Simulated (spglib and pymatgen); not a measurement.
Space group I-43d (No. 220); a = b = c = 8.826 Å, α = β = γ = 90.00°

```json
[
 {"atom": "La", "site": "16c", "symmetry": ".3.", "x": "0.0522", "y": "0.0522", "z": "0.0522"},
 {"atom": "C", "site": "24d", "symmetry": "2..", "x": "0.0000", "y": "0.2500", "z": "0.3001"}
]
```

Task: Expand the sites to the full conventional cell.

Result: 40 atoms, in fractional coordinates:

```json
[
 {"atom": "La", "x": "0.0522", "y": "0.0522", "z": "0.0522"},
 {"atom": "La", "x": "0.0522", "y": "0.9478", "z": "0.4478"},
 {"atom": "La", "x": "0.1978", "y": "0.3022", "z": "0.6978"},
 {"atom": "La", "x": "0.1978", "y": "0.6978", "z": "0.8022"},
 {"atom": "La", "x": "0.3022", "y": "0.3022", "z": "0.3022"},
 {"atom": "La", "x": "0.3022", "y": "0.6978", "z": "0.1978"},
 {"atom": "La", "x": "0.4478", "y": "0.0522", "z": "0.9478"},
 {"atom": "La", "x": "0.4478", "y": "0.9478", "z": "0.5522"},
 {"atom": "La", "x": "0.5522", "y": "0.4478", "z": "0.9478"},
 {"atom": "La", "x": "0.5522", "y": "0.5522", "z": "0.5522"},
 {"atom": "La", "x": "0.6978", "y": "0.1978", "z": "0.3022"},
 {"atom": "La", "x": "0.6978", "y": "0.8022", "z": "0.1978"},
 {"atom": "La", "x": "0.8022", "y": "0.1978", "z": "0.6978"},
 {"atom": "La", "x": "0.8022", "y": "0.8022", "z": "0.8022"},
 {"atom": "La", "x": "0.9478", "y": "0.4478", "z": "0.0522"},
 {"atom": "La", "x": "0.9478", "y": "0.5522", "z": "0.4478"},
 {"atom": "C", "x": "0.0000", "y": "0.2500", "z": "0.3001"},
 {"atom": "C", "x": "0.0000", "y": "0.2500", "z": "0.4499"},
 {"atom": "C", "x": "0.0000", "y": "0.7500", "z": "0.0501"},
 {"atom": "C", "x": "0.0000", "y": "0.7500", "z": "0.1999"},
 {"atom": "C", "x": "0.0501", "y": "0.0000", "z": "0.7500"},
 {"atom": "C", "x": "0.1999", "y": "0.0000", "z": "0.7500"},
 {"atom": "C", "x": "0.2500", "y": "0.3001", "z": "0.0000"},
 {"atom": "C", "x": "0.2500", "y": "0.4499", "z": "0.0000"},
 {"atom": "C", "x": "0.2500", "y": "0.5501", "z": "0.5000"},
 {"atom": "C", "x": "0.2500", "y": "0.6999", "z": "0.5000"},
 {"atom": "C", "x": "0.3001", "y": "0.0000", "z": "0.2500"},
 {"atom": "C", "x": "0.4499", "y": "0.0000", "z": "0.2500"},
 {"atom": "C", "x": "0.5000", "y": "0.2500", "z": "0.5501"},
 {"atom": "C", "x": "0.5000", "y": "0.2500", "z": "0.6999"},
 {"atom": "C", "x": "0.5000", "y": "0.7500", "z": "0.8001"},
 {"atom": "C", "x": "0.5000", "y": "0.7500", "z": "0.9499"},
 {"atom": "C", "x": "0.5501", "y": "0.5000", "z": "0.2500"},
 {"atom": "C", "x": "0.6999", "y": "0.5000", "z": "0.2500"},
 {"atom": "C", "x": "0.7500", "y": "0.0501", "z": "0.0000"},
 {"atom": "C", "x": "0.7500", "y": "0.1999", "z": "0.0000"},
 {"atom": "C", "x": "0.7500", "y": "0.8001", "z": "0.5000"},
 {"atom": "C", "x": "0.7500", "y": "0.9499", "z": "0.5000"},
 {"atom": "C", "x": "0.8001", "y": "0.5000", "z": "0.7500"},
 {"atom": "C", "x": "0.9499", "y": "0.5000", "z": "0.7500"}
]
```

The structure is the DFT-relaxed one (GGA, GGA+U or r2SCAN) of Materials Project entry mp-1184. Analysis: spglib and pymatgen, 0.01 Å.
